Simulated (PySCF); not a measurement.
Gas-phase reaction: BH3 + 2 B + 6 F = 3 BHF2

Energies from PySCF, thermal terms from the rigid-rotor harmonic-oscillator model, ideal gas at 1 bar. 'Table' is the NASA 1993 thermochemical table (part measured, part estimated). † marks an energy on the PBE0/def2-TZVP geometry and frequencies. Open shells (unrestricted): B (multiplicity 2), F (multiplicity 2); the rest are closed-shell singlets. Spin-orbit splitting is ignored; it lowers the true energy and changes the entropy of B, F. The table's entry may be an old estimate for BH3, BHF2 (not checked at source).

M06-2X/def2-TZVP† gives ΔH°(298 K) = -3962.9 kJ.

Question: What does LDA/def2-TZVP† give, and where does the table lie?

Answer: LDA/def2-TZVP†: -4597.0 kJ. Table: -3904.6 kJ.
